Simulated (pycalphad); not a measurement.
All values are pycalphad results on the COST 507 light-alloy database (1999) (1 atm), not direct measurements. The data set is of 1999 and partly superseded. Amounts are mole fractions of atoms.

Task: Give the equilibrium state of Al-81.4Ti (at.%) at 1200 K.

Result: hcp, fraction 0.847, with 82.1 Ti at.%; ALM_D019, fraction 0.153, with 77.4 Ti at.%.

Database names, with the compositions (at.%) that they take in these runs: ALM_D019: Ti 77-79 Al 21-23.
